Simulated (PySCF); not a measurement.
Gas-phase reaction: Al(OH)₃ + 3 NH₃ = AlH₃ + 3 NH₂OH

Computed with PySCF and rigid-rotor harmonic-oscillator thermochemistry at 1 bar. † marks an energy on the PBE0/def2-TZVP geometry and frequencies; other levels use their own. MP2 freezes the core. 6-31G* has spherical d functions here. All species are closed-shell singlets. B3LYP is the form with VWN-RPA correlation. Al(OH)₃, AlH₃: computed as isolated molecules; such fragments, hydroxides, amides, oligomers or adducts are transient or little studied in the gas. MP2 isn't extrapolated to the basis-set limit; its ΔH°(298 K) is 1087.7 kJ in def2-SVP and 1161.7 kJ in def2-TZVPP. The harmonic model lacks anharmonicity and excited electronic states, which grow with temperature; levels with a mode under 35 cm⁻¹ are left out. Internal rotation in NH₂OH is treated as a harmonic vibration of one conformer, which makes the entropy rough.

| level | ΔE electronic, kJ | ΔH°(298 K), kJ | ΔS°(298 K), J/K | ΔG°(1600 K), kJ |
|---|---|---|---|---|
| B3LYP/6-31G* | 994 | 976 | 29 | 944 |
| B3LYP/def2-TZVP† | 1087 | 1071 | 28 | 1044 |
| BLYP/def2-TZVP† | 1061 | 1045 | 28 | 1018 |
| MP2/def2-SVP† | 1104 | 1088 | 28 | 1061 |
| MP2/def2-TZVPP† | 1178 | 1162 | 28 | 1135 |
| PBE/def2-TZVP† | 1049 | 1032 | 28 | 1005 |
| PBE0/def2-SVP† | 1020 | 1004 | 28 | 977 |
| PBE0/def2-TZVP | 1077 | 1060 | 28 | 1033 |
| LDA/def2-TZVP† | 1068 | 1052 | 28 | 1025 |
| ωB97X-V/def2-TZVP† | 1074 | 1058 | 28 | 1031 |
ΔH° is lowest at B3LYP/6-31G* and highest at MP2/def2-TZVPP†. No reference value is set beside these.
